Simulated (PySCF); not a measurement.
Gas-phase reaction: 2 AlOH ⇌ 2 Al + H2 + O2

Computed with PySCF (xtb for GFN2) and rigid-rotor harmonic-oscillator thermochemistry at 1 bar. 'Table' is the NASA 1993 thermochemical table (part measured, part estimated). S°(298 K) at PBE0/def2-TZVP differs from the NASA 1993 table for AlOH (+24 J/mol/K); whether the harmonic model or the table's entry is off was not settled. † marks an energy on the PBE0/def2-TZVP geometry and frequencies; other levels use their own. MP2 and CCSD(T) freeze the core. Open shells (unrestricted): Al (multiplicity 2, electronic degeneracy 6), O2 (multiplicity 3); the rest are closed-shell singlets. GFN2 has no spin-polarisation term. Spin-orbit splitting is ignored; it lowers the true energy and changes the entropy of Al. B3LYP is the form with VWN-RPA correlation. MP2 isn't extrapolated to the basis-set limit; its ΔH°(298 K) is 964.1 kJ in def2-SVP and 1031.3 kJ in def2-TZVPP. CCSD(T) isn't extrapolated to the basis-set limit; its ΔH°(298 K) is 936.2 kJ in def2-SVP and 990.5 kJ in def2-TZVPP. The harmonic model lacks anharmonicity and excited electronic states, which grow with temperature; levels with a mode under 35 cm⁻¹ are left out. Soft modes under 120 cm⁻¹ make the harmonic entropy rough for AlOH. The table's entry may be an old estimate for AlOH (not checked at source).

| level | ΔH°(298 K), kJ | minus table | ΔG°(1600 K), kJ |
|---|---|---|---|
| table | 1019.2 | - | 618.3 |
| B3LYP/def2-TZVP† | 964.0 | -55.2 | 671.1 |
| CCSD(T)/def2-SVP† | 936.2 | -83.0 | 643.3 |
| CCSD(T)/def2-TZVPP† | 990.5 | -28.7 | 697.6 |
| GFN2-xTB | 1621.2 | 602.0 | 1245.3 |
| M06-2X/def2-TZVP† | 1028.5 | 9.3 | 735.5 |
| MP2/def2-SVP† | 964.1 | -55.1 | 671.2 |
| MP2/def2-TZVPP† | 1031.3 | 12.1 | 738.3 |
| PBE0/def2-TZVP | 954.1 | -65.1 | 661.1 |
| ωB97X-V/def2-TZVP† | 978.1 | -41.1 | 685.1 |
